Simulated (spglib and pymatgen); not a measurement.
Simulated powder pattern, Fe Kα, λ = 1.93735 Å (kinematic, ideal powder, no thermal factors, no anomalous dispersion; the 14 strongest lines at most, above 1 %, up to 2θ = 90°):

```csv
2θ (°),I/Imax (%)
7.14,29
39.04,70
39.60,100
43.87,20
47.35,44
51.56,28
52.58,14
52.91,84
58.50,38
66.13,18
67.68,33
72.22,12
78.11,23
89.56,27
```

**Question.** To which candidate does the pattern belong?
(A) Er4Ga12Pd, Im-3m (No. 229), a = b = c = 8.5056 Å, α = β = γ = 90.00°
(B) HfGaPd, P-62c (No. 190), a = b = 7.1446 Å, c = 6.9086 Å, α = β = 90.00°, γ = 120.00°
(C) Dy4Ga12Pd, Im-3m (No. 229), a = b = c = 8.5499 Å, α = β = γ = 90.00°
(D) La2Ga12Pd, P4/nbm, origin choice 1 (No. 125), a = b = 6.1498 Å, c = 15.5593 Å, α = β = γ = 90.00°

**Answer.** D, La2Ga12Pd, P4/nbm, origin choice 1 (No. 125), a = b = 6.1498 Å, c = 15.5593 Å, α = β = γ = 90.00°

Other candidates: HfGaPd, DFT-relaxed, Materials Project mp-20381; Er4Ga12Pd, DFT-relaxed, Materials Project mp-1181425; Dy4Ga12Pd, DFT-relaxed, Materials Project mp-1188432.

Coordinates from mp-638226 of the Materials Project (computed, not measured). By spglib and pymatgen, symprec 0.01 Å.
